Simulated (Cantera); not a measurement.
## Reactions in the system Cl-F-Li-N

Standard-state values (1 bar) from the NASA 1993 polynomials, evaluated with Cantera. Values are per mole of reaction as written; species without (g) are pure solids or liquids, kept so even where they would boil at 1 bar.

Li3N + 3 LiF(g) + 6 Cl(g) = NF3(g) + 6 LiCl(g)

```tsv
T (K)	ΔH° (kJ)	ΔS° (J/K)	ΔG° (kJ)	log10 K
573	-861.0	-149.5	-775.3	70.68
648	-865.4	-156.7	-763.8	61.57
723	-870.1	-163.6	-751.8	54.32
798	-875.1	-170.2	-739.3	48.39
873	-880.4	-176.6	-726.3	43.46
```
